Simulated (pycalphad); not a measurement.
Phase fractions of Al-29.9Ce (at.%)

CALPHAD calculation (pycalphad, COST 507 light-alloy database (1999)), 1 atm. These are 1990s assessments: newer ones move some temperatures and phases. Amounts are mole fractions of atoms. Diffusion is slow at the low end, where real alloys seldom reach equilibrium.

| T (K) | liquid | AL2_CEND | AL11_CEND3H | AL3_CEND |
|---|---|---|---|---|
| 1750 | 1.000 | - | - | - |
| 1700 | 0.442 | 0.558 | - | - |
| 1650 | 0.326 | 0.674 | - | - |
| 1600 | ? | ? | - | - |
| 1550 | 0.241 | 0.759 | - | - |
| 1500 | - | 0.712 | 0.288 | - |
| 1450 | - | 0.712 | 0.288 | - |
| 1400 | - | 0.588 | - | 0.412 |
| 1350 | - | 0.588 | - | 0.412 |
| 1300 | - | 0.588 | - | 0.412 |
| 1250 | - | 0.588 | - | 0.412 |
| 1200 | - | 0.588 | - | 0.412 |
| 1150 | - | 0.588 | - | 0.412 |
| 1100 | - | 0.588 | - | 0.412 |
| 1050 | - | 0.588 | - | 0.412 |
| 1000 | - | 0.588 | - | 0.412 |
| 950 | - | 0.588 | - | 0.412 |
| 900 | - | 0.588 | - | 0.412 |
| 850 | - | 0.588 | - | 0.412 |
| 800 | - | 0.588 | - | 0.412 |
| 750 | - | 0.588 | - | 0.412 |
| 700 | - | 0.588 | - | 0.412 |
| 650 | - | 0.588 | - | 0.412 |
| 600 | - | 0.588 | - | 0.412 |
| 550 | - | 0.588 | - | 0.412 |
| 500 | - | 0.588 | - | 0.412 |

**Question.** What belongs in the gaps?

**Answer.** 
- 1600, liquid: 0.273
- 1600, AL2_CEND: 0.727

Database names, with the compositions (at.%) that they take in these runs: AL2_CEND: Al 67 Ce 33; AL11_CEND3H: Al 79 Ce 21; AL3_CEND: Al 75 Ce 25.
